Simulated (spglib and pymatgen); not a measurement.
## Y(CoGe)2 in I4/mmm

Space group I4/mmm (No. 139); a = b = 3.9308 Å, c = 10.0510 Å, α = β = γ = 90.00°

```csv
atom,site,symmetry,x,y,z
Y,2a,4/mmm,0.0000,0.0000,0.0000
Co,4d,-4m2,0.0000,0.5000,0.2500
Ge,4e,4mm,0.0000,0.0000,0.3711
```

### Question
Expand the sites to the full conventional cell.

### Answer
10 atoms, in fractional coordinates:

```tsv
atom	x	y	z
Y	0.0000	0.0000	0.0000
Y	0.5000	0.5000	0.5000
Co	0.0000	0.5000	0.2500
Co	0.0000	0.5000	0.7500
Co	0.5000	0.0000	0.2500
Co	0.5000	0.0000	0.7500
Ge	0.0000	0.0000	0.3711
Ge	0.0000	0.0000	0.6289
Ge	0.5000	0.5000	0.1289
Ge	0.5000	0.5000	0.8711
```

The structure is the DFT-relaxed one (GGA, GGA+U or r2SCAN) of Materials Project entry mp-4908. By spglib and pymatgen, symprec 0.01 Å.
